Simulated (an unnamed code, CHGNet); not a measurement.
BaF2 (fluorite), cut as (110) film, 7 layers, bare

The machine-learned potential CHGNet 0.3.0 relaxed the atoms in the cell cut from the PBE crystal; PBE (unnamed code, plane waves, PAW) relaxed them on. Spin-orbit coupling is left out.

```
quantity                                                            PBE         CHGNet
--------------------------------------------------------  -------------  -------------
energy over the references, each level relaxed by itself  0.067 eV/atom  0.068 eV/atom
```

Question: How far does the machine-learned geometry lie from the PBE one?

Answer: The atoms moved by 0.044 Å root mean square and 0.116 Å at most. On the PBE geometry, where PBE's forces have fallen to 0.003 eV/Å root mean square, CHGNet's differ from them by 0.078 eV/Å.
